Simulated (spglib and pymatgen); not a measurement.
Space group Pnma (No. 62); a = 6.917 Å, b = 4.253 Å, c = 7.394 Å, α = 90.00°, β = 90.00°, γ = 90.00°

| atom | site | symmetry | x | y | z |
|---|---|---|---|---|---|
| Er | 4c | .m. | 0.4969 | 0.2500 | 0.2012 |
| Si | 4c | .m. | 0.1875 | 0.7500 | 0.0878 |
| Pt | 4c | .m. | 0.2001 | 0.2500 | 0.9153 |

Question: Which reflections appear in the electron diffraction pattern down [111]?

Answer: one of each Friedel pair, out to 0.79 1/Å (kinematic intensities, thin crystal, no double diffraction; above 0.5 % of the strongest):

```
hkl      g (1/Å)  d (Å)  I (%)
-------  -------  -----  -----
1 0 -1     0.198  5.051    0.8
0 1 -1     0.271  3.687    3.1
1 1 -2     0.386  2.588     44
2 0 -2     0.396  2.526     79
2 -1 -1    0.396  2.522    100
2 1 -3     0.551  1.815    7.0
3 -1 -2    0.563  1.777    5.7
3 0 -3     0.594  1.684     16
1 2 -3     0.638  1.568     12
3 -2 -1    0.654  1.529     32
3 1 -4     0.732  1.366     55
4 -1 -3    0.745  1.343     13
1 -3 2     0.769  1.300     13
2 2 -4     0.773  1.294     12
2 -3 1     0.774  1.292     31
4 -2 -2    0.793  1.261    5.5
```

The structure is the DFT-relaxed one (GGA, GGA+U or r2SCAN) of Materials Project entry mp-1102879. Worked out with spglib and pymatgen to 0.01 Å.
